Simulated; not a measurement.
Dissociation curve of C2, singlet.

Method: FIC MRCISD+Q on CASSCF(8,8)/cc-pVTZ, frozen core.

**Question.** Relative to R = 1.25 Å, what are the energies at R = 0.92, 1.18, 1.70, 1.88 Å?

**Answer.** 319.8 mEh at 0.92 Å, 8.2 mEh at 1.18 Å, 98.6 mEh at 1.70 Å, 132.1 mEh at 1.88 Å.

Also computed but left out beside MRCISD+Q, since their determinant holds another spin at the minimum (<S²> over 0.7 above the pure value): UHF, UKS-B3LYP, UKS-TPSSh, UCCSD, UCCSD(T), UCCSDT, UCCSDT(Q), UKS-PBE, UKS-B3LYP/6-31G*, UKS-M06-2X/6-31G*, UHF/6-31G*.
